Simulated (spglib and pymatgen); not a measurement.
Space group Fm-3m (No. 225); a = b = c = 11.903 Å, α = β = γ = 90.00°

| atom | site | symmetry | x | y | z |
|---|---|---|---|---|---|
| Tm | 24e | 4m.m | 0.0000 | 0.0000 | 0.2956 |
| Mn | 4a | m-3m | 0.0000 | 0.0000 | 0.0000 |
| Mn | 24d | m.mm | 0.0000 | 0.2500 | 0.2500 |
| Mn | 32f | .3m | 0.1213 | 0.1213 | 0.1213 |
| Mn | 32f | .3m | 0.3232 | 0.3232 | 0.3232 |

Primitive lattice vectors (Å):
```
0.0000  5.9516  5.9516
5.9516  0.0000  5.9516
5.9516  5.9516  0.0000
```

Task: Compute the reciprocal basis b1, b2, b3 (a_i·b_j = 2π δ_ij).

Result: rows in 1/Å:
```
-0.5279   0.5279   0.5279
 0.5279  -0.5279   0.5279
 0.5279   0.5279  -0.5279
```

Zone volume 0.5883 Å⁻³.

Task: How many irreducible k-points remain of a Γ-centred 6×6×6 mesh, with time reversal?

Result: 16 of 216.

Task: Give a standard band path and its points in this reciprocal basis.

Result: This is not unique; one that fits is the path of Hinuma et al. (seekpath, lattice type cF2): Γ–X, X–U, K–Γ, Γ–L, L–W, W–X.

```json
[
 {"point": "Γ", "k1": "0.0000", "k2": "0.0000", "k3": "0.0000"},
 {"point": "X", "k1": "0.5000", "k2": "0.0000", "k3": "0.5000"},
 {"point": "U", "k1": "0.6250", "k2": "0.2500", "k3": "0.6250"},
 {"point": "K", "k1": "0.3750", "k2": "0.3750", "k3": "0.7500"},
 {"point": "L", "k1": "0.5000", "k2": "0.5000", "k3": "0.5000"},
 {"point": "W", "k1": "0.5000", "k2": "0.2500", "k3": "0.7500"}
]
```

Structure: Materials Project mp-1192498, relaxed with DFT. (spglib and pymatgen; tolerance 0.01 Å.)
